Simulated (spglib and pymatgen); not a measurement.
## Ho$_{2}$P$_{7}$Rh$_{12}$: a form to analyse

An unreduced description of a crystal follows.

```yaml
crystal:
  lattice:
    - [-3.45587, 1.17144, -1.22676]
    - [2.19623, 8.95372, 2.36301]
    - [1.99555, -3.24588, -8.72115]
  atoms:
    - { symbol: Ho, position: [0.61861, 0.75959, 0.48461] }
    - { symbol: Ho, position: [0.11893, 0.42625, 0.81794] }
    - { symbol: P, position: [0.11336, 0.97279, 0.43698] }
    - { symbol: P, position: [0.11336, 0.80721, 0.74544] }
    - { symbol: P, position: [0.36877, 0.09292, 0.15127] }
    - { symbol: P, position: [0.62418, 0.21305, 0.86557] }
    - { symbol: P, position: [0.62418, 0.37863, 0.55711] }
    - { symbol: P, position: [0.62418, 0.68709, 0.03115] }
    - { symbol: P, position: [0.11336, 0.49875, 0.27140] }
    - { symbol: Rh, position: [0.61914, 0.47485, 0.08238] }
    - { symbol: Rh, position: [0.61914, 0.16182, 0.60210] }
    - { symbol: Rh, position: [0.11840, 0.20211, 0.41234] }
    - { symbol: Rh, position: [0.11840, 0.24479, 0.04208] }
    - { symbol: Rh, position: [0.61914, 0.64210, 0.76935] }
    - { symbol: Rh, position: [0.11840, 0.83185, 0.99940] }
    - { symbol: Rh, position: [0.11840, 0.54374, 0.53320] }
    - { symbol: Rh, position: [0.61914, 0.35399, 0.30315] }
    - { symbol: Rh, position: [0.61914, 0.94105, 0.26047] }
    - { symbol: Rh, position: [0.11840, 0.02402, 0.70045] }
    - { symbol: Rh, position: [0.61914, 0.98373, 0.89021] }
    - { symbol: Rh, position: [0.11840, 0.71099, 0.22017] }
```

Task: What is the symmetry of this crystal? Give space group, standard cell and sites.

Result: Trigonal, point group -3, Pearson symbol hP21; the primitive cell holds 21 atoms. Sites, in one of the equivalent choices of origin:

Space group P-3 (No. 147); a = b = 9.517 Å, c = 3.850 Å, α = β = 90.00°, γ = 120.00°

| atom | site | symmetry | x | y | z |
|---|---|---|---|---|---|
| Ho | 2d | 3.. | 0.6667 | 0.3333 | 0.2502 |
| P | 1b | -3.. | 0.0000 | 0.0000 | 0.5000 |
| P | 6g | 1 | 0.1201 | 0.4058 | 0.2446 |
| Rh | 6g | 1 | 0.0689 | 0.6181 | 0.2496 |
| Rh | 6g | 1 | 0.2611 | 0.1092 | 0.2496 |

The structure is the DFT-relaxed one (GGA, GGA+U or r2SCAN) of Materials Project entry mp-1224115. (spglib and pymatgen; tolerance 0.01 Å.)
